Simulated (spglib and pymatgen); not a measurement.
**InGaAg2(TeSe)2 in C2**

```cif
data_Ag4Ga2In2Se4Te4
_chemical_formula_sum 'In2 Ga2 Ag4 Te4 Se4'
_space_group_name_H-M_alt 'C2'
_space_group_IT_number 5
_space_group_name_Hall 'C 2y'
_cell_length_a 8.94597
_cell_length_b 12.13289
_cell_length_c 6.30548
_cell_angle_alpha 90.000
_cell_angle_beta 134.750
_cell_angle_gamma 90.000
loop_
_atom_site_label
_atom_site_type_symbol
_atom_site_symmetry_multiplicity
_atom_site_Wyckoff_symbol
_atom_site_fract_x
_atom_site_fract_y
_atom_site_fract_z
_atom_site_occupancy
In1 In 2 b 0.50000 0.99082 0.50000 1
Ga1 Ga 2 a 0.00000 0.25936 0.00000 1
Ag1 Ag 2 a 0.00000 0.75426 0.00000 1
Ag2 Ag 2 b 0.50000 0.49506 0.50000 1
Te1 Te 4 c 0.26190 0.63078 0.00525 1
Se1 Se 4 c 0.23137 0.36946 0.46804 1
```

Question: Do the factor-group analysis of the Γ-point phonons.

Answer: Point group 2, 8 atoms in the primitive cell, 24 modes. Γ = 10A + 14B. Acoustic: A + 2B. IR active: 9A + 12B. Raman active: 9A + 12B. Silent: none. (Labels as in phonopy's character tables, standard setting.)

Coordinates from mp-1223912 of the Materials Project (computed, not measured). (spglib and pymatgen; tolerance 0.01 Å.)
